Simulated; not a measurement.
The structure below was handed to an optimiser as a first guess. Y(CH3)3, start shape: trigonal planar.

```xyz
13

Y      0.0000     0.0000     0.0000
C      2.8027     0.0000     0.0000
H      3.1666     0.0000     1.0275
H      3.1666    -0.8898    -0.5137
H      3.1666     0.8898    -0.5137
C     -1.4014     2.4272     0.0000
H     -1.5833     2.7423    -1.0275
H     -2.3539     2.2974     0.5137
H     -0.8127     3.1872     0.5137
C     -1.4014    -2.4272     0.0000
H     -1.5833    -2.7423    -1.0275
H     -0.8127    -3.1872     0.5137
H     -2.3539    -2.2974     0.5137
```
Charge 0, spin multiplicity 1.

**Question.** Where does a relaxation with PBE0-D3(BJ)/def2-TZVP with def2 ECPs, restricted as run take it?

**Answer.** After 15 energy evaluations the energy has fallen by 179.9 kJ/mol and the intended bonds are there, in a shape that is pyramidal, angles summing to 332°. The end point (Cs): probably a shallow saddle point (41i cm⁻¹; another run reaches a lower structure with the same bonds). The lowest imaginary mode moves mainly H3, H4, H5. The symmetry of the start probably held the run here.
Displaced along the imaginary mode, the structure relaxes by a further 0.33 kJ/mol and now the bonds are those of the previous point, in a shape that is pyramidal, angles summing to 334° (now against before: another conformation, C–Y–C–H torsions 0/6/10/16° against 2/57°). The end point (C1): minimum.

Final distances Y1–C2 2.341 Å, Y1–C6 2.340 Å, Y1–C10 2.340 Å; angles at Y1 111, 111, 111°.

Bonds are judged by distance (1.2 times the sum of covalent radii, 1.32 for bridging hydrogen, 1.5 where pieces are held stiffly; atoms across a flat four-ring of two O, N, S or halogen bridges, and doubly bridged s-block atoms, are not joined).
